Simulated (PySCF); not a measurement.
C2Br2ClF.

```xyz
6

F     -2.3985    -0.2676     0.0000
C     -1.1579    -0.7455     0.0000
Cl    -1.0800    -2.4615     0.0000
C     -0.0787     0.0780     0.0000
Br    -0.3324     1.9462     0.0000
Br     1.6857    -0.5674     0.0000
```

Geometry optimised at PBE-D3(BJ)/def2-SVP. The structure was generated by enumeration, and PubChem lists no compound with its InChIKey, so it may never have been made.

Computed with KT2/pcSseg-1 in PySCF. Non-relativistic, no solvent.

Computed absolute GIAO shielding of each atom: isotropic value and principal components (ppm):
```csv
atom,σ(iso),σ11,σ22,σ33,span
F1,209.5,156.2,233.3,239.0,82.8
C2,29.5,-45.3,44.8,89.0,134.3
Cl3,635.3,439.2,538.2,928.4,489.2
C4,67.6,33.5,70.8,98.5,65.0
Br5,1732.4,1223.4,1325.1,2648.7,1425.3
Br6,1753.1,1159.5,1406.9,2692.7,1533.2
```
